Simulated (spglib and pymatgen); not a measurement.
```
CELL_PARAMETERS angstrom
     -2.08955     2.08955     4.92864
      2.08955    -2.08955     4.92864
      2.08955     2.08955    -4.92864
ATOMIC_POSITIONS crystal
  Er 0.00000 0.00000 0.00000
  Si 0.61716 0.61716 0.00000
  Si 0.38284 0.38284 0.00000
  Pt 0.75000 0.25000 0.50000
  Pt 0.25000 0.75000 0.50000
```

### Question
Compute the reciprocal basis b1, b2, b3 (a_i·b_j = 2π δ_ij).

### Answer
rows in 1/Å:
```
0.0000  1.5035  0.6374
1.5035  0.0000  0.6374
1.5035  1.5035  0.0000
```

Zone volume 2.882 Å⁻³.

### Question
How many irreducible k-points remain of a Γ-centred 15×15×15 mesh, with time reversal?

### Answer
288 of 3375.

Structure: Materials Project mp-7107, relaxed with DFT. Analysis: spglib and pymatgen, 0.01 Å.
